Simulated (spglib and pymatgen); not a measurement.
Simulated powder pattern, Cu Kα1, λ = 1.54056 Å (kinematic, ideal powder, no thermal factors, no anomalous dispersion; the 14 strongest lines at most, above 1 %, up to 2θ = 90°):

| 2θ (°) | I/Imax (%) |
|---|---|
| 24.40 | 42 |
| 25.71 | 20 |
| 29.44 | 19 |
| 29.69 | 100 |
| 32.21 | 44 |
| 32.68 | 18 |
| 36.48 | 32 |
| 38.60 | 29 |
| 39.29 | 23 |
| 41.85 | 24 |
| 45.52 | 28 |
| 49.28 | 21 |
| 49.61 | 27 |
| 52.38 | 19 |

Which structure gives this pattern?
(A) Sr3Sc(BO3)3, R-3, hexagonal axes (No. 148), a = b = 12.1252 Å, c = 9.2077 Å, α = β = 90.00°, γ = 120.00°
(B) Sr3Y(BO3)3, R-3, hexagonal axes (No. 148), a = b = 12.5834 Å, c = 9.5307 Å, α = β = 90.00°, γ = 120.00°
(C) Na3Sc2(BO3)3, R-3c, hexagonal axes (No. 167), a = b = 8.6931 Å, c = 20.1005 Å, α = β = 90.00°, γ = 120.00°
(D) HoSc(BO3)2, R-3, hexagonal axes (No. 148), a = b = 4.8975 Å, c = 16.0563 Å, α = β = 90.00°, γ = 120.00°

A, Sr3Sc(BO3)3, R-3, hexagonal axes (No. 148), a = b = 12.1252 Å, c = 9.2077 Å, α = β = 90.00°, γ = 120.00°

Other candidates: HoSc(BO3)2, DFT-relaxed, Materials Project mp-1223873; Sr3Y(BO3)3, DFT-relaxed, Materials Project mp-17025; Na3Sc2(BO3)3, DFT-relaxed, Materials Project mp-561018.

The structure is the DFT-relaxed one (GGA, GGA+U or r2SCAN) of Materials Project entry mp-17562. Worked out with spglib and pymatgen to 0.01 Å.
